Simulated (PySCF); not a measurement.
Gas-phase reaction: 2 CF3 + C2H2 (acetylene) → 3 F2 + C4H2

Computed with PySCF and rigid-rotor harmonic-oscillator thermochemistry at 1 bar. Table values come from the NASA 1993 polynomials. After a fit of one offset per element over all species, the range-separated, M06-2X, PBE0/def2-QZVP and CCSD(T)/def2-TZVPP enthalpies, where run, lie to one side of the table for C4H2 (+23 kJ/mol): a fault of the table's entry, another state or a shared error of the levels is possible; this was not checked at source. † marks an energy on the PBE0/def2-TZVP geometry and frequencies; other levels use their own. 6-31G* has spherical d functions here. Open shells (unrestricted): CF3 (multiplicity 2); the rest are closed-shell singlets. B3LYP is the form with VWN-RPA correlation. For this reaction the table lies outside the span of B3LYP, CCSD(T), M06-2X, MP2, PBE0, r2SCAN, ωB97M-V, ωB97X-V in their largest bases here; which side is off was not settled. The harmonic model lacks anharmonicity and excited electronic states, which grow with temperature; levels with a mode under 35 cm⁻¹ are left out. The table's entry may be an old estimate for CF3, C4H2 (not checked at source).

log10 K (1 bar standard state):

| T (K) | table | B3LYP/6-31G* | B3LYP/def2-TZVP† | BLYP/def2-TZVP† |
|---|---|---|---|---|
| 500 | -114.6 | -117.4 | -116.2 | -107.1 |
| 600 | -94.3 | -96.7 | -95.7 | -88.1 |
| 800 | -68.9 | -70.9 | -70.1 | -64.3 |
| 2000 | -23.1 | -24.4 | -23.9 | -21.6 |
| 2500 | -17.0 | -18.2 | -17.7 | -15.9 |
Ten kJ in ΔG° is worth 1.04 decades in K at 500 K and 0.21 at 2500 K.
